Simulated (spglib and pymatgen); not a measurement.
Space group Fd-3m, origin choice 1 (No. 227); a = 12.564 Å, b = 12.564 Å, c = 12.564 Å, α = 90.00°, β = 90.00°, γ = 90.00°

```csv
atom,site,symmetry,x,y,z
Zr,16c,.-3m,0.1250,0.1250,0.1250
Zr,48f,2.mm,0.0000,0.0000,0.3194
Pd,32e,.3m,0.3391,0.3391,0.3391
N,16d,.-3m,0.6250,0.6250,0.6250
```

**Question.** How many optical modes are there at Γ, of which symmetry, and which show in IR and Raman spectra?

**Answer.** Point group m-3m, 28 atoms in the primitive cell, 84 modes. Γ = 2A1g + 2Eg + 3T1g + 5T2g + 4A2u + 4Eu + 9T1u + 5T2u. Acoustic: T1u. IR active: 8T1u. Raman active: 2A1g + 2Eg + 5T2g. Silent: 3T1g + 4A2u + 4Eu + 5T2u. (Labels as in phonopy's character tables, standard setting.)

The structure is the DFT-relaxed one (GGA, GGA+U or r2SCAN) of Materials Project entry mp-1194130. Worked out with spglib and pymatgen to 0.01 Å.
